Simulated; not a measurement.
Cl3Tb (SMILES [Cl][Tb]([Cl])[Cl]), septet, geometry from GFN2-xTB (such geometries of metal compounds can be far from the true shape) (core potentials on Tb). Base run: B3LYP/def2-SV(P).

Geometry (Å):
```xyz
4

Tb    -0.1711     0.1621    -0.1657
Cl     2.1261    -0.9183     0.3038
Cl     0.1946    -1.2801     1.9440
Cl    -1.6665     1.5786    -1.6142
```
Charge 0, spin multiplicity 7.
Orbitals are unrestricted.
All else is at the program's defaults.
Base energy -2203.97243 Eh.

Variants of this job, named by their change:

```tsv
change	ΔE vs base (µEh)	outcome
base	0.0	converged
lower_state_search = light	0.0	converged
fitting.mean_field = def2-universal-JKFIT	17.9	converged
forces = on	-	cut at the time limit
point_charge = charge:0.5 position_ang:4.8416, 1.9646, 3.2002	-2556	converged
```
